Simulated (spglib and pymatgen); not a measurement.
```yaml
crystal:
  lattice:
    - [4.97780, 0.00000, 0.00000]
    - [-2.48890, 4.31090, 0.00000]
    - [0.00000, 0.00000, 16.19150]
  atoms:
    - { symbol: Yb, position: [0.33333, 0.66667, 0.75000] }
    - { symbol: Yb, position: [0.66667, 0.33333, 0.25000] }
    - { symbol: Mg, position: [0.33333, 0.66667, 0.96726] }
    - { symbol: Mg, position: [0.66667, 0.33333, 0.03274] }
    - { symbol: Mg, position: [0.66667, 0.33333, 0.46726] }
    - { symbol: Mg, position: [0.33333, 0.66667, 0.53274] }
    - { symbol: Cu, position: [0.66667, 0.33333, 0.75000] }
    - { symbol: Cu, position: [0.33333, 0.66667, 0.25000] }
    - { symbol: Cu, position: [0.83184, 0.66368, 0.87642] }
    - { symbol: Cu, position: [0.16816, 0.33632, 0.12358] }
    - { symbol: Cu, position: [0.16816, 0.83184, 0.37642] }
    - { symbol: Cu, position: [0.83184, 0.16816, 0.62358] }
    - { symbol: Cu, position: [0.33632, 0.16816, 0.87642] }
    - { symbol: Cu, position: [0.66368, 0.83184, 0.12358] }
    - { symbol: Cu, position: [0.16816, 0.33632, 0.37642] }
    - { symbol: Cu, position: [0.83184, 0.66368, 0.62358] }
    - { symbol: Cu, position: [0.83184, 0.16816, 0.87642] }
    - { symbol: Cu, position: [0.16816, 0.83184, 0.12358] }
    - { symbol: Cu, position: [0.66368, 0.83184, 0.37642] }
    - { symbol: Cu, position: [0.33632, 0.16816, 0.62358] }
    - { symbol: Cu, position: [0.00000, 0.00000, 0.25000] }
    - { symbol: Cu, position: [0.00000, 0.00000, 0.75000] }
    - { symbol: Cu, position: [0.00000, 0.00000, 0.50000] }
    - { symbol: Cu, position: [0.00000, 0.00000, 0.00000] }
```

Q: Give the reciprocal lattice vectors (with 2π) and the volume of the Brillouin zone.

A: rows in 1/Å:
```
1.2622  0.7288  0.0000
0.0000  1.4575  0.0000
0.0000  0.0000  0.3881
```

Zone volume 0.7139 Å⁻³.

Q: Reduce the Γ-centred 12×12×4 Monkhorst–Pack mesh by symmetry and time reversal: how many points are left?

A: 57 of 576.

Q: Which high-symmetry points and path would a band plot use?

A: This is not unique; one that fits is the path of Hinuma et al. (seekpath, lattice type hP2): Γ–M, M–K, K–Γ, Γ–A, A–L, L–H, H–A, L–M, H–K.

```tsv
point	k1	k2	k3
Γ	0.0000	0.0000	0.0000
M	0.5000	0.0000	0.0000
K	0.3333	0.3333	0.0000
A	0.0000	0.0000	0.5000
L	0.5000	0.0000	0.5000
H	0.3333	0.3333	0.5000
```

The structure is the DFT-relaxed one (GGA, GGA+U or r2SCAN) of Materials Project entry mp-13227. Analysis: spglib and pymatgen, 0.01 Å.
